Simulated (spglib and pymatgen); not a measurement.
Simulated powder pattern, Co Kα, λ = 1.79026 Å (kinematic, ideal powder, no thermal factors, no anomalous dispersion; the 14 strongest lines at most, above 1 %, up to 2θ = 90°):

```csv
2θ (°),I/Imax (%)
23.17,31
31.71,100
32.86,30
33.92,55
34.61,39
35.21,62
35.23,79
35.75,32
36.13,50
37.25,26
42.46,28
48.29,22
49.56,45
52.08,20
```

### Question
Which structure gives this pattern?
(A) Zr(InBr3)2, P4/mnc (No. 128), a = b = 7.3215 Å, c = 11.0301 Å, α = β = γ = 90.00°
(B) CrInBr3, P2₁/c (No. 14), a = 4.2959 Å, b = 15.1551 Å, c = 9.5324 Å, α = γ = 90.00°, β = 96.14°
(C) CdInBr3, Pnma (No. 62), a = 9.5805 Å, b = 4.1404 Å, c = 15.5144 Å, α = β = γ = 90.00°
(D) La5In3Br, P6₃/mcm (No. 193), a = b = 9.8121 Å, c = 6.9458 Å, α = β = 90.00°, γ = 120.00°

### Answer
B, CrInBr3, P2₁/c (No. 14), a = 4.2959 Å, b = 15.1551 Å, c = 9.5324 Å, α = γ = 90.00°, β = 96.14°

Other candidates: CdInBr3, DFT-relaxed, Materials Project mp-505222; La5In3Br, DFT-relaxed, Materials Project mp-631961; Zr(InBr3)2, DFT-relaxed, Materials Project mp-610738.

Coordinates from mp-28532 of the Materials Project (computed, not measured). By spglib and pymatgen, symprec 0.01 Å.
